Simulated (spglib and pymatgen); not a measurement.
Zr₅CuPb₃: hexagonal, a = 8.7441 Å, b = 8.7441 Å, c = 5.9443 Å, α = 90.00°, β = 90.00°, γ = 120.00°.

**Question.** Give the spacings of the planes (0 -1 1) and (031) and the angle between them.

**Answer.** d(0 -1 1) = 4.676 Å, d(031) = 2.323 Å, angle between normals 105.1°; both lie in the zone [-1 0 0].

**Question.** Give the spacings of the planes (2 2 -1) and (-1 -2 3) and the angle between them.

**Answer.** d(2 2 -1) = 2.052 Å, d(-1 -2 3) = 1.629 Å, angle between normals 143.9°; both lie in the zone [4 -5 -2].

**Question.** Give the spacings of the planes (-1 1 1) and (012) and the angle between them.

**Answer.** d(-1 1 1) = 4.676 Å, d(012) = 2.767 Å, angle between normals 32.3°; both lie in the zone [1 2 -1].

The structure is the DFT-relaxed one (GGA, GGA+U or r2SCAN) of Materials Project entry mp-1188531. By spglib and pymatgen, symprec 0.01 Å.
